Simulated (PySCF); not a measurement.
Gas-phase reaction: Ga₂H₆ + 2 CCl → 2 GaCl + C₂H₆

Method: PySCF energies plus ideal-gas RRHO corrections (1 bar). † marks an energy on the PBE0/def2-TZVP geometry and frequencies; other levels use their own. MP2 and CCSD(T) freeze the core. 6-31G* has spherical d functions here. Open shells (unrestricted): CCl (multiplicity 2); the rest are closed-shell singlets. Spin-orbit splitting is ignored; it lowers the true energy and changes the entropy of CCl. B3LYP is the form with VWN-RPA correlation. Ga: all electrons, no relativistic terms. Ga₂H₆: computed as isolated molecules; such fragments, hydroxides, amides, oligomers or adducts are transient or little studied in the gas. MP2 isn't extrapolated to the basis-set limit. CCSD(T) isn't extrapolated to the basis-set limit.

```json
[
 {"level": "B3LYP/def2-TZVP†", "ΔH°(298 K), kJ": "?"},
 {"level": "BLYP/def2-TZVP†", "ΔH°(298 K), kJ": "-1258"},
 {"level": "CCSD(T)/def2-SVP†", "ΔH°(298 K), kJ": "?"},
 {"level": "HF/6-31G*", "ΔH°(298 K), kJ": "-1187"},
 {"level": "HF/def2-TZVP†", "ΔH°(298 K), kJ": "-1154"},
 {"level": "MP2/def2-TZVPP†", "ΔH°(298 K), kJ": "-1276"},
 {"level": "PBE/def2-SVP", "ΔH°(298 K), kJ": "?"},
 {"level": "r2SCAN/def2-TZVP†", "ΔH°(298 K), kJ": "-1215"},
 {"level": "ωB97M-V/def2-TZVP†", "ΔH°(298 K), kJ": "-1261"},
 {"level": "ωB97X-V/def2-TZVP†", "ΔH°(298 K), kJ": "?"}
]
```

Q: Complete the blanks.

A: 
- B3LYP/def2-TZVP†, ΔH°(298 K), kJ: -1273
- CCSD(T)/def2-SVP†, ΔH°(298 K), kJ: -1249
- PBE/def2-SVP, ΔH°(298 K), kJ: -1288
- ωB97X-V/def2-TZVP†, ΔH°(298 K), kJ: -1234
